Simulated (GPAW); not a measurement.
# Azulenedithiol between two Al chains: converging a transmission, part 4 of 4

Aim: the cheapest settings that leave the conductance of azulenedithiol between two Al chains unchanged.

GPAW 26.7.0; GPAW LCAO, PAW setups; Landauer transmission from Green's functions with principal layers (ASE), zero bias.

So far, conductance (G₀): step 2 (the reference run) 0.113; step 14 (broadening 0.001 eV) 0.110; step 15 (broadening 0.01 eV) 0.0867; step 16 (broadening 0.05 eV) 0.0305; step 18 (26 atoms, SCF mesh 1×1×3) 0.117. Also open channels of the lead at the Fermi level (one spin): 2 in steps 2, 13, 14, 15 and 16.

### Step 19. Varying the lead periods between scatterer and principal layer, 28 atoms: buffer = 1

System of this step: azulenedithiol between two Al chains. The cell holds 28 atoms: 10 Al, 2 S, 10 C and 6 H. Cell: a = 14.857 Å, b = 9.000 Å, c = 33.354 Å, α = 90.0°, β = 90.0°, γ = 90.0°. Regions: left lead, 5 atoms (5 Al); channel, 18 atoms (2 S, 10 C and 6 H); right lead, 5 atoms (5 Al). Vacuum lies along a and b. The structure is stacked along c, and the current runs across the ab planes.

run.py

```python
import json
import numpy as np
from ase import Atoms
from ase.transport.calculators import TransportCalculator
from gpaw import GPAW, FermiDirac
from gpaw.lcao.tools import get_lcao_hamiltonian
from scipy.linalg import eigh

# The junction with lead layers at both ends, along the third cell vector
device = Atoms(
    ['Al', 'Al', 'Al', 'Al', 'Al', 'S', 'C', 'H', 'H', 'C', 'C', 'C', 'C', 'H', 'H', 'C', 'C', 'C', 'C', 'C', 'H', 'H', 'S', 'Al', 'Al', 'Al', 'Al', 'Al'],
    positions=[
        [7.42838, 4.50000, 1.20000],
        [7.42838, 4.50000, 3.60000],
        [7.42838, 4.50000, 6.00000],
        [7.42838, 4.50000, 8.40000],
        [7.42838, 4.50000, 10.80000],
        [5.84340, 4.50010, 12.32573],
        [5.80199, 4.50013, 14.03058],
        [3.67260, 4.50016, 14.45444],
        [7.98937, 4.50013, 14.51706],
        [4.69710, 4.50016, 14.78901],
        [6.97491, 4.50014, 14.88491],
        [5.14405, 4.50019, 16.17050],
        [6.60042, 4.50018, 16.18102],
        [8.57109, 4.50021, 17.02943],
        [3.25000, 4.50021, 17.04718],
        [4.32460, 4.50021, 17.22739],
        [7.51353, 4.50021, 17.28886],
        [7.19636, 4.50024, 18.59233],
        [4.68089, 4.50023, 18.63102],
        [5.88751, 4.50024, 19.23027],
        [3.79379, 4.50024, 19.26780],
        [8.04892, 4.50027, 19.27029],
        [5.87959, 4.50026, 20.99161],
        [7.42838, 4.50000, 22.55406],
        [7.42838, 4.50000, 24.95406],
        [7.42838, 4.50000, 27.35406],
        [7.42838, 4.50000, 29.75406],
        [7.42838, 4.50000, 32.15406]],
    cell=[[14.85675, 0.0, 0.0], [0.0, 9.0, 0.0], [0.0, 0.0, 33.35406]],
    pbc=True)

# One principal layer of the lead: the first 4 atoms of the device
lead = Atoms(
    ['Al', 'Al', 'Al', 'Al'],
    positions=[
        [7.42838, 4.50000, 1.20000],
        [7.42838, 4.50000, 3.60000],
        [7.42838, 4.50000, 6.00000],
        [7.42838, 4.50000, 8.40000]],
    cell=[[14.85675, 0.0, 0.0], [0.0, 9.0, 0.0], [0.0, 0.0, 9.6]],
    pbc=True)

settings = dict(mode='lcao', basis='dzp', xc='LDA', h=0.2,
                occupations=FermiDirac(0.1), maxiter=250,
                mixer=dict(beta=0.1, nmaxold=8, weight=100.0),
                convergence=dict(density=0.0001))
energies = np.arange(-2, 2 + 1e-9, 0.05)
eta = 0.0001
n1, n2 = 1, 1
# k and -k transmit alike, so half of the mesh across the current serves
mesh = [(i, j) for i in range(n1) for j in range(n2) if (i, j) <= (-i % n1, -j % n2)]
weights = np.array([1 if (i, j) == (-i % n1, -j % n2) else 2 for i, j in mesh]) / (n1 * n2)

# [... helper functions left out ...]
fermi_lead = ground_state(lead, (1, 1, 12), 'lead.txt')
fermi_device = ground_state(device, (1, 1, 3), 'device.txt')
# [... loop over the mesh left out, but for ...]
        # Shift the lead onto the potential of the device's first layer
        shift = ((H[:, 0, 0] - H0[:, 0, 0]) / S0[0, 0]).real.mean()
# [...]
kT = 8.617333e-5 * 500
bias = [0.1, 0.2, 0.5, 1.0, 1.5, 2.0]
# [... integrals and printing left out ...]
```

Command:

```console
$ OMP_NUM_THREADS=1 OPENBLAS_NUM_THREADS=2 python run.py
```

What it wrote:

```text
basis functions: device 316, principal layer 52
Fermi level: lead -3.6714 eV, device -3.4265 eV; lead shifted by -0.0129 eV
largest coupling past the next layer 1.26e-15 eV, largest misfit of the first layer 0.148 eV
  E-E_F (eV)   T (one spin)  channels
    -2.000    6.2331e-04    1.0000
    -1.950    5.2651e-04    1.0000
    -1.900    4.4439e-04    1.0000
    -1.850    3.7424e-04    1.0000
    -1.800    3.1391e-04    1.0000
    -1.750    2.6171e-04    1.0000
    -1.700    2.1628e-04    1.0000
    -1.650    1.7653e-04    1.0000
    -1.600    1.4155e-04    1.0000
    -1.550    1.1062e-04    1.0000
    -1.500    8.3135e-05    1.0000
    -1.450    5.8604e-05    1.0000
    -1.400    3.6597e-05    1.0000
    -1.350    1.6776e-05    1.0000
    -1.300    1.6479e-10    0.0000
    -1.250    2.7583e-12    0.0000
[...]
1.650    1.3250e-01    3.0000
     1.700    1.1511e-01    3.0000
     1.750    1.0166e-01    3.0000
     1.800    9.3517e-02    3.0000
     1.850    1.9640e-02    3.0000
     1.900    6.1607e-02    3.0000
     1.950    5.7346e-02    3.0000
     2.000    5.2317e-02    3.0000
conductance at 500 K: 0.10919 G0 a cell; thermopower -15.84 uV/K
current from the zero-bias T(E) at 0.1 V: 0.84406 uA
current from the zero-bias T(E) at 0.2 V: 1.6767 uA
current from the zero-bias T(E) at 0.5 V: 4.0097 uA
current from the zero-bias T(E) at 1.0 V: 7.4091 uA
current from the zero-bias T(E) at 1.5 V: 12.428 uA
current from the zero-bias T(E) at 2.0 V: 23.749 uA
```

The job ended after 2.8 min (2 threads of Intel Xeon Platinum 8259CL at 2.50GHz (Skylake/Cascade Lake), shared host; peak memory 1.6 GiB).

Numbers from this step:

- conductance: 0.1092 G₀
- thermopower: -15.84 μV/K
- largest coupling past the next principal layer: 1.26e-15 eV
- largest misfit of the first principal layer: 0.1482 eV
- shift that aligns the lead: -0.01287 eV
- basis functions of the junction: 316
- transmission at the Fermi level (one spin): 0.1112

One spin. Table of transmission, zone mean by energy, zero at the Fermi level:

```tsv
energy (eV)	transmission, zone mean
-2.000	6.2e-4
-1.800	3.1e-4
-1.600	1.4e-4
-1.400	3.7e-5
-1.200	0
-1.000	0
-0.800	0
-0.600	0
-0.400	0.00296
-0.200	0.0693
0.000	0.111
0.200	0.129
0.400	0.155
0.600	0.224
0.800	0.418
1.000	0.875
1.100	0.966
1.200	0.756
1.400	0.322
1.600	0.154
1.800	0.0935
2.000	0.0523
```

Crossings of the lead's bands, unfolded to its shortest repeat. Table of open channels, zone mean by energy, zero at the Fermi level:

```tsv
energy (eV)	open channels, zone mean
-2.00	1
-1.85	1
-1.70	1
-1.60	1
-1.45	1
-1.30	0
-1.15	0
-1.05	0
-0.90	0
-0.75	0
-0.60	0
-0.50	0
-0.35	2
-0.20	2
-0.05	2
0.00	2
0.05	2
0.20	2
0.35	2
0.50	2
0.60	2
0.75	2
0.90	3
1.05	3
1.15	3
1.30	3
1.45	3
1.60	3
1.70	3
1.85	3
2.00	3
```

Not self-consistent under bias; the bias window is split evenly. Current through one cell, from the zero-bias transmission against bias:

```tsv
bias (V)	current through one cell, from the zero-bias transmission (μA)
0.100	0.844
0.200	1.68
0.500	4.01
1.000	7.41
1.500	12.4
2.000	23.7
```

The conductance, 0.109 G₀, lies 3.1 % below that of the base run. Couplings past the next layer reach 1.3e-15 eV, small enough to drop; the matrix elements of the cell's first layer differ from the bulk lead's by up to 0.15 eV. That layer keeps its own values in the calculation, and only beyond it is the lead taken as perfect.

### Step 20. Varying the lead periods between scatterer and principal layer, 34 atoms: buffer = 4

System of this step: azulenedithiol between two Al chains. The cell holds 34 atoms: 16 Al, 2 S, 10 C and 6 H. Cell: a = 14.857 Å, b = 9.000 Å, c = 47.754 Å, α = 90.0°, β = 90.0°, γ = 90.0°. Regions: left lead, 8 atoms (8 Al); channel, 18 atoms (2 S, 10 C and 6 H); right lead, 8 atoms (8 Al). Vacuum lies along a and b. The structure is stacked along c, and the current runs across the ab planes.

run.py

```python
import json
import numpy as np
from ase import Atoms
from ase.transport.calculators import TransportCalculator
from gpaw import GPAW, FermiDirac
from gpaw.lcao.tools import get_lcao_hamiltonian
from scipy.linalg import eigh

# The junction with lead layers at both ends, along the third cell vector
device = Atoms(
    ['Al', 'Al', 'Al', 'Al', 'Al', 'Al', 'Al', 'Al', 'S', 'C', 'H', 'H', 'C', 'C', 'C', 'C', 'H', 'H', 'C', 'C', 'C', 'C', 'C', 'H', 'H', 'S', 'Al', 'Al', 'Al', 'Al', 'Al', 'Al', 'Al', 'Al'],
    positions=[
        [7.42838, 4.50000, 1.20000],
        [7.42838, 4.50000, 3.60000],
        [7.42838, 4.50000, 6.00000],
        [7.42838, 4.50000, 8.40000],
        [7.42838, 4.50000, 10.80000],
        [7.42838, 4.50000, 13.20000],
        [7.42838, 4.50000, 15.60000],
        [7.42838, 4.50000, 18.00000],
        [5.84340, 4.50010, 19.52573],
        [5.80199, 4.50013, 21.23058],
        [3.67260, 4.50016, 21.65444],
        [7.98937, 4.50013, 21.71706],
        [4.69710, 4.50016, 21.98901],
        [6.97491, 4.50014, 22.08491],
        [5.14405, 4.50019, 23.37050],
        [6.60042, 4.50018, 23.38102],
        [8.57109, 4.50021, 24.22943],
        [3.25000, 4.50021, 24.24718],
        [4.32460, 4.50021, 24.42739],
        [7.51353, 4.50021, 24.48886],
        [7.19636, 4.50024, 25.79233],
        [4.68089, 4.50023, 25.83102],
        [5.88751, 4.50024, 26.43027],
        [3.79379, 4.50024, 26.46780],
        [8.04892, 4.50027, 26.47029],
        [5.87959, 4.50026, 28.19161],
        [7.42838, 4.50000, 29.75406],
        [7.42838, 4.50000, 32.15406],
        [7.42838, 4.50000, 34.55406],
        [7.42838, 4.50000, 36.95406],
        [7.42838, 4.50000, 39.35406],
        [7.42838, 4.50000, 41.75406],
        [7.42838, 4.50000, 44.15406],
        [7.42838, 4.50000, 46.55406]],
    cell=[[14.85675, 0.0, 0.0], [0.0, 9.0, 0.0], [0.0, 0.0, 47.75406]],
    pbc=True)

# One principal layer of the lead: the first 4 atoms of the device
lead = Atoms(
    ['Al', 'Al', 'Al', 'Al'],
    positions=[
        [7.42838, 4.50000, 1.20000],
        [7.42838, 4.50000, 3.60000],
        [7.42838, 4.50000, 6.00000],
        [7.42838, 4.50000, 8.40000]],
    cell=[[14.85675, 0.0, 0.0], [0.0, 9.0, 0.0], [0.0, 0.0, 9.6]],
    pbc=True)

settings = dict(mode='lcao', basis='dzp', xc='LDA', h=0.2,
                occupations=FermiDirac(0.1), maxiter=250,
                mixer=dict(beta=0.1, nmaxold=8, weight=100.0),
                convergence=dict(density=0.0001))
energies = np.arange(-2, 2 + 1e-9, 0.05)
eta = 0.0001
n1, n2 = 1, 1
# k and -k transmit alike, so half of the mesh across the current serves
mesh = [(i, j) for i in range(n1) for j in range(n2) if (i, j) <= (-i % n1, -j % n2)]
weights = np.array([1 if (i, j) == (-i % n1, -j % n2) else 2 for i, j in mesh]) / (n1 * n2)

# [... helper functions left out ...]
fermi_lead = ground_state(lead, (1, 1, 12), 'lead.txt')
fermi_device = ground_state(device, (1, 1, 2), 'device.txt')
# [... loop over the mesh left out, but for ...]
        # Shift the lead onto the potential of the device's first layer
        shift = ((H[:, 0, 0] - H0[:, 0, 0]) / S0[0, 0]).real.mean()
# [...]
kT = 8.617333e-5 * 500
bias = [0.1, 0.2, 0.5, 1.0, 1.5, 2.0]
# [... integrals and printing left out ...]
```

What it wrote:

```text
basis functions: device 394, principal layer 52
Fermi level: lead -3.6714 eV, device -3.4992 eV; lead shifted by -0.0027 eV
largest coupling past the next layer 1.11e-15 eV, largest misfit of the first layer 0.017 eV
  E-E_F (eV)   T (one spin)  channels
    -2.000    6.1300e-04    1.0000
    -1.950    5.1668e-04    1.0000
    -1.900    4.3509e-04    1.0000
[...]
1.950    5.6964e-02    3.0000
     2.000    5.2076e-02    3.0000
conductance at 500 K: 0.11285 G0 a cell; thermopower -17.81 uV/K
current from the zero-bias T(E) at 0.1 V: 0.87101 uA
current from the zero-bias T(E) at 0.2 V: 1.7228 uA
current from the zero-bias T(E) at 0.5 V: 4.0516 uA
current from the zero-bias T(E) at 1.0 V: 7.4011 uA
current from the zero-bias T(E) at 1.5 V: 12.452 uA
current from the zero-bias T(E) at 2.0 V: 23.922 uA
```

The job ended after 5.2 min (2 threads; peak memory 2.2 GiB).

One spin. Table of transmission, zone mean by energy, zero at the Fermi level:

energy (eV), transmission, zone mean and a bar:
```
    -2.00      0.001 
    -1.90      0.000 
    -1.80      0.000 
    -1.70      0.000 
    -1.55      0.000 
    -1.45      0.000 
    -1.35      0.000 
    -1.25      0.000 
    -1.15      0.000 
    -1.05      0.000 
    -0.90      0.000 
    -0.80      0.000 
    -0.70      0.000 
    -0.60      0.000 
    -0.50      0.000 
    -0.40      0.000 
    -0.25      0.050 ##
    -0.15      0.079 ##
    -0.05      0.107 ###
     0.00      0.117 ####
     0.05      0.123 ####
     0.15      0.128 ####
     0.25      0.133 ####
     0.40      0.152 #####
     0.50      0.179 ######
     0.60      0.225 #######
     0.70      0.300 #########
     0.80      0.426 #############
     0.90      0.629 ####################
     1.05      0.961 ##############################
     1.10      0.964 ##############################
     1.15      0.885 ############################
     1.25      0.618 ###################
     1.35      0.397 ############
     1.45      0.260 ########
     1.55      0.180 ######
     1.70      0.113 ####
     1.80      0.093 ###
     1.90      0.061 ##
     2.00      0.052 ##
```

The conductance equals that of the base run to 0.2 %. Couplings past the next layer reach 1.1e-15 eV, small enough to drop; the matrix elements of the cell's first layer differ from the bulk lead's by up to 0.017 eV. That layer keeps its own values in the calculation, and only beyond it is the lead taken as perfect.

### Step 21. Varying the lead periods between scatterer and principal layer, 38 atoms: buffer = 6

System of this step: azulenedithiol between two Al chains. The cell holds 38 atoms: 20 Al, 2 S, 10 C and 6 H. Cell: a = 14.857 Å, b = 9.000 Å, c = 57.354 Å, α = 90.0°, β = 90.0°, γ = 90.0°. Regions: left lead, 10 atoms (10 Al); channel, 18 atoms (2 S, 10 C and 6 H); right lead, 10 atoms (10 Al). Vacuum lies along a and b. The structure is stacked along c, and the current runs across the ab planes.

run.py: that of step 20 with these lines changed.

```diff
@@ -10,3 +10,3 @@
 device = Atoms(
-    ['Al', 'Al', 'Al', 'Al', 'Al', 'Al', 'Al', 'Al', 'S', 'C', 'H', 'H', 'C', 'C', 'C', 'C', 'H', 'H', 'C', 'C', 'C', 'C', 'C', 'H', 'H', 'S', 'Al', 'Al', 'Al', 'Al', 'Al', 'Al', 'Al', 'Al'],
+    ['Al', 'Al', 'Al', 'Al', 'Al', 'Al', 'Al', 'Al', 'Al', 'Al', 'S', 'C', 'H', 'H', 'C', 'C', 'C', 'C', 'H', 'H', 'C', 'C', 'C', 'C', 'C', 'H', 'H', 'S', 'Al', 'Al', 'Al', 'Al', 'Al', 'Al', 'Al', 'Al', 'Al', 'Al'],
     positions=[
@@ -20,22 +20,22 @@
         [7.42838, 4.50000, 18.00000],
-        [5.84340, 4.50010, 19.52573],
-        [5.80199, 4.50013, 21.23058],
-        [3.67260, 4.50016, 21.65444],
-        [7.98937, 4.50013, 21.71706],
-        [4.69710, 4.50016, 21.98901],
-        [6.97491, 4.50014, 22.08491],
-        [5.14405, 4.50019, 23.37050],
-        [6.60042, 4.50018, 23.38102],
-        [8.57109, 4.50021, 24.22943],
-        [3.25000, 4.50021, 24.24718],
-        [4.32460, 4.50021, 24.42739],
-        [7.51353, 4.50021, 24.48886],
-        [7.19636, 4.50024, 25.79233],
-        [4.68089, 4.50023, 25.83102],
-        [5.88751, 4.50024, 26.43027],
-        [3.79379, 4.50024, 26.46780],
-        [8.04892, 4.50027, 26.47029],
-        [5.87959, 4.50026, 28.19161],
-        [7.42838, 4.50000, 29.75406],
-        [7.42838, 4.50000, 32.15406],
+        [7.42838, 4.50000, 20.40000],
+        [7.42838, 4.50000, 22.80000],
+        [5.84340, 4.50010, 24.32573],
+        [5.80199, 4.50013, 26.03058],
+        [3.67260, 4.50016, 26.45444],
+        [7.98937, 4.50013, 26.51706],
+        [4.69710, 4.50016, 26.78901],
+        [6.97491, 4.50014, 26.88491],
+        [5.14405, 4.50019, 28.17050],
+        [6.60042, 4.50018, 28.18102],
+        [8.57109, 4.50021, 29.02943],
+        [3.25000, 4.50021, 29.04718],
+        [4.32460, 4.50021, 29.22739],
+        [7.51353, 4.50021, 29.28886],
+        [7.19636, 4.50024, 30.59233],
+        [4.68089, 4.50023, 30.63102],
+        [5.88751, 4.50024, 31.23027],
+        [3.79379, 4.50024, 31.26780],
+        [8.04892, 4.50027, 31.27029],
+        [5.87959, 4.50026, 32.99161],
         [7.42838, 4.50000, 34.55406],
@@ -45,4 +45,8 @@
         [7.42838, 4.50000, 44.15406],
-        [7.42838, 4.50000, 46.55406]],
-    cell=[[14.85675, 0.0, 0.0], [0.0, 9.0, 0.0], [0.0, 0.0, 47.75406]],
+        [7.42838, 4.50000, 46.55406],
+        [7.42838, 4.50000, 48.95406],
+        [7.42838, 4.50000, 51.35406],
+        [7.42838, 4.50000, 53.75406],
+        [7.42838, 4.50000, 56.15406]],
+    cell=[[14.85675, 0.0, 0.0], [0.0, 9.0, 0.0], [0.0, 0.0, 57.35406]],
     pbc=True)
```

What it wrote:

```text
basis functions: device 446, principal layer 52
Fermi level: lead -3.6714 eV, device -3.5281 eV; lead shifted by -0.0008 eV
largest coupling past the next layer 1.13e-15 eV, largest misfit of the first layer 0.003 eV
  E-E_F (eV)   T (one spin)  channels
    -2.000    6.1357e-04    1.0000
    -1.950    5.1728e-04    1.0000
    -1.900    4.3561e-04    1.0000
[...]
1.950    5.6883e-02    3.0000
     2.000    5.1996e-02    3.0000
conductance at 500 K: 0.11254 G0 a cell; thermopower -18.1 uV/K
current from the zero-bias T(E) at 0.1 V: 0.86884 uA
current from the zero-bias T(E) at 0.2 V: 1.7198 uA
current from the zero-bias T(E) at 0.5 V: 4.0521 uA
current from the zero-bias T(E) at 1.0 V: 7.385 uA
current from the zero-bias T(E) at 1.5 V: 12.441 uA
current from the zero-bias T(E) at 2.0 V: 23.913 uA
```

Wall time 6.5 min (2 threads); peak memory 2.6 GiB.

One spin. The transmission, zone mean by energy, zero at the Fermi level:

energy (eV), transmission, zone mean and a bar:
```
    -2.00      0.001 
    -1.85      0.000 
    -1.70      0.000 
    -1.60      0.000 
    -1.45      0.000 
    -1.30      0.000 
    -1.15      0.000 
    -1.05      0.000 
    -0.90      0.000 
    -0.75      0.000 
    -0.60      0.000 
    -0.50      0.000 
    -0.35      0.024 #
    -0.20      0.065 ##
    -0.05      0.106 ###
     0.00      0.116 ####
     0.05      0.123 ####
     0.20      0.130 ####
     0.35      0.143 ####
     0.50      0.179 ######
     0.60      0.225 #######
     0.75      0.356 ###########
     0.90      0.629 ####################
     1.05      0.961 ##############################
     1.10      0.964 ##############################
     1.15      0.884 ############################
     1.30      0.495 ###############
     1.45      0.260 ########
     1.60      0.152 #####
     1.70      0.113 ####
     1.85      0.034 #
     2.00      0.052 ##
```

The conductance equals that of the base run to 0.2 %. Couplings past the next layer reach 1.1e-15 eV, small enough to drop; the matrix elements of the cell's first layer differ from the bulk lead's by up to 0.0030 eV. That layer keeps its own values in the calculation, and only beyond it is the lead taken as perfect.

### Step 22. Convergence in the lead periods between scatterer and principal layer

The runs and the base run on one axis.

This step: convergence of the conductance (GPAW 26.7.0).

Conductance against lead periods between scatterer and principal layer:

```tsv
lead periods between scatterer and principal layer	conductance (G₀)
0.00	0.117
1.00	0.109
2.00	0.113
4.00	0.113
6.00	0.113
```

### Step 23. Outcome

| Quantity | Value |
| --- | --- |
| conductance at the base settings | 0.113 G₀ |
| range over the density threshold (1.0e-6 to 0.1) | 0.111 to 0.113 G₀ |
| range over the energy step (0.0125 to 0.2 eV) | 0.109 to 0.113 G₀ |
| range over the broadening (1.0e-6 to 0.05 eV) | 0.0305 to 0.113 G₀ |
| range over the lead periods between scatterer and principal layer (0 to 6) | 0.109 to 0.117 G₀ |

**Reading.** At the base settings the conductance, averaged at 500 K, is 0.113 G₀. In the density threshold, no value tried moves the conductance by 3 %. In the energy step, 0.1 eV already gives the conductance within 3 % of the finest value tried; currents at finite bias may need more. In the broadening, 0.001 eV already gives the conductance within 3 % of the finest value tried; currents at finite bias may need more. In the lead periods between scatterer and principal layer, 1 already gives the conductance within 3 % of the finest value tried; currents at finite bias may need more. The thresholds 0.01 and 0.1 ended after the same number of SCF steps: the energy test stopped those runs, so they are one result, not a plateau. Over the ranges tried, the broadening moves it most, counted as a ratio. The geometry was built from estimated bond lengths and not relaxed, so the numbers describe this model structure. Semilocal functionals put molecular levels too near the Fermi level, so such conductances usually come out too high, and chain electrodes have a sharper density of states than real ones. An evenly spaced straight chain is an idealisation: free chains tend to dimerise, zigzag or, where a band edge lies near the Fermi level, turn magnetic. The currents use the zero-bias T(E) throughout, which holds only while the bias is small against the distance to the nearest feature.

[Logs are printed without paths, hosts, clocks, repeated set-up lines and the standing remarks that a program may print on its own settings, such as how far it seeks lower states.]

[Hosts, paths, dates, database ids (printed as entryN), source tags and the programs' standing remarks are cut or masked in the printed files.]
